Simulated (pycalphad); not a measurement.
## Phase fractions of Al-24.66Ti (at.%)

All values are pycalphad results on the COST 507 light-alloy database (1999) (1 atm), not direct measurements. The data set is of 1999 and partly superseded. Phase fractions are per mole of atoms. Kinetics are ignored, which matters at the lower temperatures.

```csv
T (K),liquid,AL3M_D022,fcc
1650,1.000,-,-
1600,?,?,-
1550,0.045,0.955,-
1500,0.028,0.972,-
1450,0.021,0.979,-
1400,0.018,0.982,-
1350,0.016,0.984,-
1300,0.015,0.985,-
1250,0.015,0.985,-
1200,0.014,0.986,-
1150,0.014,0.986,-
1100,0.014,0.986,-
1050,0.014,0.986,-
1000,0.014,0.986,-
950,0.014,0.986,-
900,-,0.986,0.014
850,-,0.986,0.014
800,-,0.986,0.014
750,-,0.986,0.014
700,-,0.986,0.014
650,-,0.986,0.014
600,-,0.986,0.014
550,-,0.986,0.014
500,-,0.986,0.014
```

Question: What belongs in the gaps?

Answer: 
- 1600, liquid: 0.104
- 1600, AL3M_D022: 0.896

Database names, with the compositions (at.%) that they take in these runs: AL3M_D022: Al 74 Ti 25.
